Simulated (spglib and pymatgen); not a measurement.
## La(NiGe)₂: a form to analyse

Input:

```
CELL_PARAMETERS angstrom
     -2.09217     2.09217     4.94078
      2.09217    -2.09217     4.94078
      2.09217     2.09217    -4.94078
ATOMIC_POSITIONS crystal
  La 0.00000 0.00000 0.00000
  Ni 0.25000 0.75000 0.50000
  Ni 0.75000 0.25000 0.50000
  Ge 0.63661 0.63661 0.00000
  Ge 0.36339 0.36339 0.00000
```

Problem. Determine the space group and list the independent atoms.

Solution. Tetragonal, point group 4/mmm, Pearson symbol tI10; the primitive cell holds 5 atoms. Sites, in one of the equivalent choices of origin:

Space group I4/mmm (No. 139); a = b = 4.184 Å, c = 9.882 Å, α = β = γ = 90.00°

```json
[
 {"atom": "La", "site": "2a", "symmetry": "4/mmm", "x": "0.0000", "y": "0.0000", "z": "0.0000"},
 {"atom": "Ni", "site": "4d", "symmetry": "-4m2", "x": "0.0000", "y": "0.5000", "z": "0.2500"},
 {"atom": "Ge", "site": "4e", "symmetry": "4mm", "x": "0.0000", "y": "0.0000", "z": "0.3634"}
]
```

Coordinates from mp-19979 of the Materials Project (computed, not measured). Worked out with spglib and pymatgen to 0.01 Å.
